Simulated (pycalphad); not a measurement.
CALPHAD calculation (pycalphad, COST 507 light-alloy database (1999)), 1 atm. These are 1990s assessments: newer ones move some temperatures and phases. Phase fractions are per mole of atoms.

Problem. Compare equilibrium and Scheil-Gulliver solidification of Zn-49.65Al (wt.%).

Solution. Both start at the liquidus, 838 K. In full equilibrium the last liquid goes at 741 K (range 97 K), and at 730 K the alloy holds FCC_A1. With no diffusion in the solid (Scheil-Gulliver, steps of 2 K) the liquid lasts to an invariant point at 654 K (range 184 K), where the last 0.12 of it freezes; the solid then holds FCC_A1 0.91, HCP_ZN 0.09.

| last step ahead of the change, T (K) | liquid left there | liquid composition there (wt.%) | solids forming below it |
|---|---|---|---|
| 838 | 1.00 | 49.7 Al | FCC_A1 |
| 654 | 0.12 | 5.2 Al | FCC_A1 + HCP_ZN |
Solids once formed stay as they are in this model, so peritectic reactions do not proceed; the changes are located to one step.

FCC_A1 is fcc; HCP_ZN is hcp (Zn).
